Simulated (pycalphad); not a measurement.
# Effect of Cu content in Ni-Cu

Source of the numbers: pycalphad with the COST 507 light-alloy database (1999); pressure 1 atm. The database dates from 1999; later assessments differ in places, in temperatures and in the compounds included. Phase fractions are per mole of atoms. Diffusion is slow at the low end, where real alloys seldom reach equilibrium.

```tsv
alloy	liquidus (°C)	first solid	solidus (°C)	phases at 427 °C
Ni-0.1299Cu (wt.%)	1455	fcc	1455	fcc 1.00
Ni-0.2598Cu (wt.%)	1454	fcc	1454	fcc 1.00
Ni-0.5087Cu (wt.%)	1454	fcc	1453	fcc 1.00
Ni-0.7682Cu (wt.%)	1453	fcc	1452	fcc 1.00
Ni-1.017Cu (wt.%)	1452	fcc	1452	fcc 1.00
```
